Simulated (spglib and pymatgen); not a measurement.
```cif
data_I8La8S8
_chemical_formula_sum 'La8 S8 I8'
_space_group_name_H-M_alt 'Pbca'
_space_group_IT_number 61
_space_group_name_Hall '-P 2ac 2ab'
_cell_length_a 7.13221
_cell_length_b 14.69875
_cell_length_c 7.40578
_cell_angle_alpha 90.000
_cell_angle_beta 90.000
_cell_angle_gamma 90.000
loop_
_atom_site_label
_atom_site_type_symbol
_atom_site_symmetry_multiplicity
_atom_site_Wyckoff_symbol
_atom_site_fract_x
_atom_site_fract_y
_atom_site_fract_z
_atom_site_occupancy
La1 La 8 c 0.25671 0.41582 0.47131 1
S1 S 8 c 0.49907 0.02243 0.25709 1
I1 I 8 c 0.18218 0.30098 0.09385 1
```

Q: How many optical modes are there at Γ, of which symmetry, and which show in IR and Raman spectra?

A: Point group mmm, 24 atoms in the primitive cell, 72 modes. Γ = 9Ag + 9B1g + 9B2g + 9B3g + 9Au + 9B1u + 9B2u + 9B3u. Acoustic: B1u + B2u + B3u. IR active: 8B1u + 8B2u + 8B3u. Raman active: 9Ag + 9B1g + 9B2g + 9B3g. Silent: 9Au. (Labels as in phonopy's character tables, standard setting.)

Q: Can this crystal be polar, piezoelectric or chiral, and how many independent tensor components has it?

A: 
| Quantity | Result |
|---|---|
| Point group | mmm |
| Centre of inversion | yes |
| Chiral (Sohncke) group | no |
| Spontaneous polarisation | forbidden |
| Dielectric tensor | 3 independent; non-zero ε11, ε22, ε33 |
| Piezoelectric tensor | all zero |
| Elastic tensor | 9 independent; non-zero C11, C12, C13, C22, C23, C33, C44, C55, C66 |

(Cartesian frame: a along x, b in the xy plane; Voigt indices.)

Structure: Materials Project mp-1211464, relaxed with DFT. (spglib and pymatgen; tolerance 0.01 Å.)
